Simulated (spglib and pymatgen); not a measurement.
An unreduced description of a crystal follows.

```xyz
5
Lattice="5.0885 0.8641 2.3546 3.3465 9.2272 -3.7839 4.0637 -3.2355 6.0736" Properties=species:S:1:pos:R:3 pbc="T T T"
Eu     5.3559     3.8607     1.1298
Ni     8.6599     2.4590     4.7553
Ni     6.1156     2.0270     3.5780
Si     6.9347    -1.0582     6.3572
Si     7.8408     5.5442     1.9761
```

Question: Determine the space group and list the independent atoms.

Answer: Tetragonal, point group 4/mmm, Pearson symbol tI10; the primitive cell holds 5 atoms. Sites, in one of the equivalent choices of origin:

Space group I4/mmm (No. 139); a = b = 4.011 Å, c = 9.725 Å, α = β = γ = 90.00°

```json
[
 {"atom": "Eu", "site": "2a", "symmetry": "4/mmm", "x": "0.0000", "y": "0.0000", "z": "0.0000"},
 {"atom": "Si", "site": "4e", "symmetry": "4mm", "x": "0.0000", "y": "0.0000", "z": "0.3668"},
 {"atom": "Ni", "site": "4d", "symmetry": "-4m2", "x": "0.0000", "y": "0.5000", "z": "0.2500"}
]
```

Structure: Materials Project mp-4768, relaxed with DFT. Analysis: spglib and pymatgen, 0.01 Å.
